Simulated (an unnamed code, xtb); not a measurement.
Molecule: AlF, net charge 1, doublet state. 
Geometry from a B3LYP-D3(BJ)/def2-TZVP (unnamed code) optimisation:
```xyz
2

Al     0.0000     0.0000    -0.6579
F      0.0000     0.0000     0.9504
```
Charge +1, spin multiplicity 2.

Harmonic wavenumbers from GFN2-xTB (xtb, at its own minimum), cm⁻¹: 854.

Question: Give the harmonic wavenumbers at B3LYP-D3(BJ)/def2-TZVP (unnamed code, finite differences of forces, unscaled).

Answer: 921 cm⁻¹. Zero-point energy 1.3 kcal/mol.

Question: From these and the geometry, give the ideal-gas thermochemistry at 298.15 K and 1 atm (rigid rotor, harmonic oscillator).

Answer: Point group C∞v, rotational symmetry number 1. Rotational constants 17.53, 17.53 GHz. S(trans) 37.40, S(rot) 13.65, S(vib) 0.13, S(elec, spin only) 1.38, S 52.6 cal/(mol K). H(298) - H(0) 2.10 kcal/mol; G - E(el) -12.2 kcal/mol.
